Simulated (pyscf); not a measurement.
`[O]=[MoH](=[O])[SiH3]` + `[SiH3][Cl]` → `[O]=[Mo](=[O])([SiH3])[Cl]` + `[SiH4]` (four-centre exchange; singlet surface; H–Mo, Cl–Si broken, Cl–Mo, H–Si formed). Optimised with ωB97X-D3(BJ)/def2-SVP in PySCF. Energies in kcal/mol from the separated reactants.

```json
[
 {"level": "ωB97X-D3(BJ)/def2-TZVP", "barrier": "?", "reaction energy": "?"},
 {"level": "PBE/def2-TZVP", "barrier": "-1.2", "reaction energy": "-18.3"},
 {"level": "r²SCAN/def2-TZVP", "barrier": "-2.1", "reaction energy": "-19.0"},
 {"level": "B3LYP-D3(BJ)/def2-TZVP", "barrier": "?", "reaction energy": "-19.1"},
 {"level": "M06-2X/def2-TZVP", "barrier": "0.2", "reaction energy": "-17.2"},
 {"level": "HF/def2-TZVP", "barrier": "18.8", "reaction energy": "-16.0"}
]
```

Problem. Complete the blanks.

Solution. 
- ωB97X-D3(BJ)/def2-TZVP, barrier: -7.5
- ωB97X-D3(BJ)/def2-TZVP, reaction energy: -19.5
- B3LYP-D3(BJ)/def2-TZVP, barrier: -1.8

On the reactant side the descent ends in an adduct with a Cl–Mo contact, 15.3 kcal/mol under the separated species and 7.8 kcal/mol under the saddle at ωB97X-D3(BJ)/def2-TZVP. At ωB97X-D3(BJ)/def2-TZVP, PBE, r²SCAN, B3LYP-D3(BJ) the saddle lies under the separated reactants, which points to a path from their complex (located at ωB97X-D3(BJ) alone). What is counted as formed (Cl–Mo) is already present as a longer contact in the reactant adduct; forming that adduct is a step of its own. This is the saddle that the search found; another between the same sides may lie lower. Elements past Kr carry the def2 core potentials, without spin-orbit coupling.
